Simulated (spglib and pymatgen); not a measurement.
# SeO$_{2}$ in Pmc2₁

Space group Pmc2₁ (No. 26); a = 5.097 Å, b = 4.485 Å, c = 7.641 Å, α = β = γ = 90.00°

| atom | site | symmetry | x | y | z |
|---|---|---|---|---|---|
| Se | 2b | m.. | 0.5000 | 0.2570 | 0.4992 |
| Se | 2a | m.. | 0.0000 | 0.1188 | 0.8734 |
| O | 2a | m.. | 0.0000 | 0.2460 | 0.6727 |
| O | 4c | 1 | 0.2503 | 0.1608 | 0.3406 |
| O | 2b | m.. | 0.5000 | 0.6155 | 0.4634 |

**Question.** Describe the stacking of atomic layers parallel to (001) and the surface mesh of an ideal cut.

**Answer.** Surface mesh 4.485 Å × 5.097 Å, angle 90.0°, area 22.86 Å². The stacking repeats (up to a lateral shift) every 7.641 Å. Layers (atoms within 0.1 Å grouped), per mesh:

```csv
layer,height (Å),atoms,gap to next (Å)
1,0.00,O,1.28
2,1.28,O2,0.25
3,1.53,Se,0.69
4,2.22,O,0.27
5,2.49,Se,1.33
6,3.82,O,1.28
7,5.10,O2,0.25
8,5.35,Se,0.69
9,6.04,O,0.27
10,6.32,Se,1.33
```

Structure: Materials Project mp-560882, relaxed with DFT. (spglib and pymatgen; tolerance 0.01 Å.)
